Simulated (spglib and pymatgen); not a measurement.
**Eu(AlSe₂)₂ in Cccm**

Space group Cccm (No. 66); a = 6.2230 Å, b = 10.9075 Å, c = 10.9408 Å, α = β = γ = 90.00°

| atom | site | symmetry | x | y | z |
|---|---|---|---|---|---|
| Eu | 4b | 222 | 0.0000 | 0.5000 | 0.2500 |
| Al | 8l | ..m | 0.0010 | 0.2405 | 0.0000 |
| Se | 8l | ..m | 0.2348 | 0.5834 | 0.0000 |
| Se | 8k | ..2 | 0.2500 | 0.2500 | 0.1670 |

Problem. Generate every atomic position in the conventional cell.

Solution. 28 atoms, in fractional coordinates:

| atom | x | y | z |
|---|---|---|---|
| Eu | 0.0000 | 0.5000 | 0.2500 |
| Eu | 0.0000 | 0.5000 | 0.7500 |
| Eu | 0.5000 | 0.0000 | 0.2500 |
| Eu | 0.5000 | 0.0000 | 0.7500 |
| Al | 0.0010 | 0.2405 | 0.0000 |
| Al | 0.0010 | 0.7595 | 0.5000 |
| Al | 0.4990 | 0.2595 | 0.0000 |
| Al | 0.4990 | 0.7405 | 0.5000 |
| Al | 0.5010 | 0.2595 | 0.5000 |
| Al | 0.5010 | 0.7405 | 0.0000 |
| Al | 0.9990 | 0.2405 | 0.5000 |
| Al | 0.9990 | 0.7595 | 0.0000 |
| Se | 0.2348 | 0.4167 | 0.5000 |
| Se | 0.2348 | 0.5833 | 0.0000 |
| Se | 0.2652 | 0.0833 | 0.5000 |
| Se | 0.2652 | 0.9167 | 0.0000 |
| Se | 0.7348 | 0.0833 | 0.0000 |
| Se | 0.7348 | 0.9167 | 0.5000 |
| Se | 0.7652 | 0.4167 | 0.0000 |
| Se | 0.7652 | 0.5833 | 0.5000 |
| Se | 0.2500 | 0.2500 | 0.1670 |
| Se | 0.2500 | 0.2500 | 0.8330 |
| Se | 0.2500 | 0.7500 | 0.3330 |
| Se | 0.2500 | 0.7500 | 0.6670 |
| Se | 0.7500 | 0.2500 | 0.3330 |
| Se | 0.7500 | 0.2500 | 0.6670 |
| Se | 0.7500 | 0.7500 | 0.1670 |
| Se | 0.7500 | 0.7500 | 0.8330 |

Coordinates from mp-1103552 of the Materials Project (computed, not measured). Analysis: spglib and pymatgen, 0.01 Å.
